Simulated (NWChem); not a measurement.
Species: C4H5FO; SMILES O=C1CC(F)C1

```xyz
11

O     -0.0036     2.3039     0.0000
C      0.0025     1.1097     0.0000
C     -0.0581     0.0506     1.0958
C     -0.4572    -0.9533     0.0000
F      0.2453    -2.1225     0.0000
C     -0.0581     0.0506    -1.0958
H      0.9519    -0.1811     1.4740
H     -0.7317     0.2285     1.9466
H     -1.5330    -1.1917     0.0000
H     -0.7317     0.2285    -1.9466
H      0.9519    -0.1811    -1.4740
```
Atoms are numbered in this order, from 1.

Computed with NWChem. Pople sets run with spherical d functions. All runs use the structure optimised with PBE0/def2-SVP. Level: PBE/6-31G* with COSMO at NWChem's default radii, gas-phase geometry; rows give the dielectric constant.

| dielectric constant | electrostatic solvation energy (kcal/mol) | dipole in solution (D) |
|---|---|---|
| 2.0 | -2.6 | 1.68 |
| 4.8 | -4.3 | 1.85 |
| 11.7 | -5.0 | 1.93 |
| 20.7 | -5.3 | 1.95 |
| 78.4 | -5.5 | 1.98 |
